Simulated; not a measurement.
# Ge (diamond structure), cut as [112] wire, round, centred on atom, 1.10 nm across, Ge28H22: gap against strain

Level of theory: PBE (plane waves to 420 eV, PAW).

Model cells with vacuum, atoms relaxed in the symmetry of the start, period strained and held; no spin polarisation, no spin-orbit coupling. All 5 runs at hand. Cells whose bonds changed on relaxing and cells without a resolved gap are not counted.

```csv
strain ε (%),Kohn-Sham gap (eV),fit,residual
-5.0,2.082,2.136,-0.054
-3.0,2.087,2.057,0.030
-1.5,2.055,1.998,0.057
3.0,1.787,1.819,-0.032
```

Least squares on these 4 rows with a + b·ε gives a = 1.938, b = -0.03963; the standard error (residuals over rows less coefficients) is 0.0640 eV. The chosen form's error is 44 % of the rows' own spread, so it follows them only loosely.

One run of the series is withheld: strain ε (%) 5.0. What does the fit predict for it, and what does the run give?

The fit gives 1.740 eV; the run gives 1.639 eV. The fit is high by 0.101 eV, within twice its standard error. The row lies beyond the fitted range.
